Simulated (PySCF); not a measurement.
Gas-phase reaction: 2 AlCl₂NH₂ + 2 Cl + NH₂ = 2 AlCl₃.NH₃ + N

Computed with PySCF (xtb for GFN2) and rigid-rotor harmonic-oscillator thermochemistry at 1 bar. † marks an energy on the PBE0/def2-TZVP geometry and frequencies; other levels use their own. CCSD(T) freezes the core. 6-31G* has spherical d functions here. Open shells (unrestricted): Cl (multiplicity 2), NH₂ (multiplicity 2), N (multiplicity 4); the rest are closed-shell singlets. GFN2 has no spin-polarisation term. Spin-orbit splitting is ignored; it lowers the true energy and changes the entropy of Cl. B3LYP is the form with VWN-RPA correlation. Adducts (AlCl₃.NH₃) have no counterpoise correction, and HF, PBE, BLYP, B3LYP and PBE0 lack dispersion. AlCl₂NH₂: computed as isolated molecules; such fragments, hydroxides, amides, oligomers or adducts are transient or little studied in the gas. CCSD(T) isn't extrapolated to the basis-set limit.

PBE0/def2-QZVP† gives ΔH°(298 K) = -528 kJ.

**Question.** What do B3LYP/6-31G*, CCSD(T)/def2-SVP†, GFN2-xTB give?

**Answer.** B3LYP/6-31G*: -532 kJ; CCSD(T)/def2-SVP†: -584 kJ; GFN2-xTB: -180 kJ. For scale, ΔH°(298 K) is -528 kJ at this level, -558 kJ at ωB97M-V/def2-TZVP†, and runs from -605 to -180 kJ over the 19 levels computed.
